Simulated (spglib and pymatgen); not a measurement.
## SrGaGe structure problem

Input:

```xyz
12
Lattice="4.2537 0.0000 0.0000 -2.1268 3.6838 0.0000 0.0000 0.0000 19.0421" Properties=species:S:1:pos:R:3 pbc="T T T"
Sr     0.0000     0.0000     0.0000
Sr     0.0000     0.0000     9.5211
Sr     0.0000     0.0000    14.2816
Sr     0.0000     0.0000     4.7605
Ga     2.1268     1.2279    16.3203
Ga     0.0000     2.4559     2.7219
Ga     0.0000     2.4559     6.7992
Ga     2.1268     1.2279    12.2430
Ge     2.1268     1.2279     7.3817
Ge     0.0000     2.4559    11.6605
Ge     0.0000     2.4559    16.9028
Ge     2.1268     1.2279     2.1394
```

Question: Determine the space group and list the independent atoms.

Answer: Hexagonal, point group 6/mmm, Pearson symbol hP12; the primitive cell holds 12 atoms. Sites, in one of the equivalent choices of origin:

Space group P6₃/mmc (No. 194); a = 4.254 Å, b = 4.254 Å, c = 19.042 Å, α = 90.00°, β = 90.00°, γ = 120.00°

| atom | site | symmetry | x | y | z |
|---|---|---|---|---|---|
| Sr | 2a | -3m. | 0.0000 | 0.0000 | 0.0000 |
| Sr | 2b | -6m2 | 0.0000 | 0.0000 | 0.2500 |
| Ga | 4f | 3m. | 0.3333 | 0.6667 | 0.1429 |
| Ge | 4f | 3m. | 0.6667 | 0.3333 | 0.1123 |

Coordinates from mp-1102705 of the Materials Project (computed, not measured). Analysis: spglib and pymatgen, 0.01 Å.
